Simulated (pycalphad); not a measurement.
CALPHAD calculation (pycalphad, COST 507 light-alloy database (1999)), 1 atm. These are 1990s assessments: newer ones move some temperatures and phases. Amounts are mole fractions of atoms.

Task: Give the equilibrium state of Al-6.8Zr (at.%) at 1327 °C.

Result: 
```
T = 1600.00 K, P = 101325 Pa, N = 1 mol of atoms
G = -99282 J/mol, H = 40144 J/mol, S = 87.14 J/(mol K)  (SER reference)
chemical potentials (J/mol): Al -92300, Zr -194977
phase             fraction      x(Al)      x(Zr)
LIQUID              0.8884     0.9549     0.0451
AL3ZR               0.1116     0.7500     0.2500
```

Task: Give the equilibrium state of Al-6.8Zr (at.%) at 527 °C.

Result: 
```
T = 800.00 K, P = 101325 Pa, N = 1 mol of atoms
G = -40270 J/mol, H = 2817 J/mol, S = 53.86 J/(mol K)  (SER reference)
chemical potentials (J/mol): Al -30175, Zr -178635
phase             fraction      x(Al)      x(Zr)
FCC_A1              0.7287     0.9998   0.000246
AL3ZR               0.2713     0.7500     0.2500
```

Database names, with the compositions (at.%) that they take in these runs: AL3ZR: Al 75 Zr 25. FCC_A1 is fcc.
